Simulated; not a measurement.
Input and output of a self-consistent single point for ScCl3 (Pm-3m, 4 atoms in the cell) (unnamed code).

Method of the run: LDA (PW92), default PAW files made with PBE (plane waves; the unnamed code).

```yaml
crystal:
  lattice:
    - [4.81160, 0.00000, 0.00000]
    - [0.00000, 4.81160, 0.00000]
    - [0.00000, 0.00000, 4.81160]
  atoms:
    - { symbol: Sc, position: [0.00000, 0.00000, 0.00000] }
    - { symbol: Cl, position: [0.50000, 0.00000, 0.00000] }
    - { symbol: Cl, position: [0.00000, 0.00000, 0.50000] }
    - { symbol: Cl, position: [0.00000, 0.50000, 0.00000] }
```

Reference input (self-consistent single point, DFT, LDA (PW92), plane waves, default PAW files made with PBE): basis.ecutwfc = 420 eV; kpoints.mp_grid.grid = 5 5 5; hamiltonian.xc = lda; hamiltonian.pseudopotentials = {kind: paw} (the program's default PAW files); scf.occupations.method = fermi_dirac; scf.occupations.width = 0.1 eV. This run's input differs from it in these lines:

Input for the unnamed code:
```diff
@@ -14,3 +14,3 @@
 kpoints:
-  mp_grid: { grid: [5, 5, 5] }
+  mp_grid: { grid: [7, 7, 7] }
 hamiltonian:
```

Output (repeated stretches shortened):

```
SCF iter   1: F=—  HF=-5229.214628 eV  |F-HF|=—  |Δ(HF+E_count)|=         —  Δρ=6.98e-3  dr2=7.32e-2  ethr=1.77e-3  ⟨swp⟩=6.1  Hψ=2020  notcnv=0
all-band conjugate gradients solve this SCF's bands
preconditioner: auto → Resta (q_TF=auto, 2.216 Å⁻¹)
SCF iter   2: F=—  HF=-5229.196612 eV  |F-HF|=—  |Δ(HF+E_count)|=   1.80e-2  Δρ=3.20e-3  dr2=7.24e-3  ethr=2.29e-4  ⟨swp⟩=2.1  Hψ=729  notcnv=0
   [... lines left out ...]
SCF iter   6: F=—  HF=-5229.194660 eV  |F-HF|=—  |Δ(HF+E_count)|=   1.09e-5  Δρ=1.28e-5  dr2=4.05e-7  ethr=2.25e-8  ⟨swp⟩=2.4  Hψ=563  notcnv=0
SCF iter   7: F=-5229.194661 eV  HF=-5229.194661 eV  |F-HF|=3.03e-8  |Δ(HF+E_count)|=   1.18e-6  Δρ=2.39e-6  dr2=6.26e-9  ethr=3.13e-10  ⟨swp⟩=4.6  Hψ=1380  notcnv=0
SCF 1, on 20 bands, converged in 7 iterations: F = -5229.194661 eV; the run's SCF on all bands comes behind
The result of the SCF on 20 bands, without a stress, told ahead of the SCF on all bands, whose result is the run's:
Free energy (F): -5229.194661 eV
Internal energy: -5229.194659 eV  (E = F + TS)
E sigma→0 (E₀):  -5229.194660 eV
Entropy (-TS):   -0.000002 eV (-0.000 meV/atom)
Fermi energy:    2.618430 eV
--- Forces (eV/Å), atoms counted from 1 ---
  atom   1  Sc    -0.00000000     0.00000000     0.00000000
   [... zero for the other atoms too ...]
Crystal: 4 atoms, lattice volume = 111.396 Å³
Bands: 21, of which v1, the nominal top of the filled ones, is band 16 counted from 1 (15 counted from 0)
Initial density: handed on by an earlier stage of this run
iter 1 solved again at ethr=9.10e-8 eV; its pass at ethr=3.10e-3 eV (dr2=2.91e-5 eV) is discarded
SCF iter   1: F=—  HF=-5229.194661 eV  |F-HF|=—  |Δ(HF+E_count)|=         —  Δρ=2.32e-6  dr2=6.09e-9  ethr=9.10e-8  ⟨swp⟩=3.1  Hψ=3265  notcnv=0
   [... lines left out ...]
preconditioner: auto → Resta (q_TF=auto, 2.216 Å⁻¹)
Free energy (F): -5229.194661 eV
Fermi energy:    2.618415 eV
   [... lines left out ...]
  atom   1  Sc     0.00000000     0.00000000    -0.00000000
   [... zero for the other atoms too ...]
--- Stress (GPa, compression-positive) ---
        1.729905      -0.000000       0.000000
        0.000000       1.729905       0.000000
        0.000000       0.000000       1.729905
  P = ⅓ Tr σ = 1.7299 GPa (17.299 kbar)
  The stress holds the Pulay correction. Without it, at fixed plane waves, as pw.x and ABINIT print it: P = 1.7268 GPa
```

The run converged in 9 iterations. Against the reference run the free energy stays essentially unchanged (within 1 meV/atom), the pressure stays at 1.73 GPa and the gap on the mesh goes from 2.639 to 2.593 eV.

The starting cell was generated: these elements placed on a structure prototype, without a prior relaxation; it need not be a known phase or ordering of this composition. The unnamed code's pressure includes its estimate of the finite-basis (Pulay) stress.
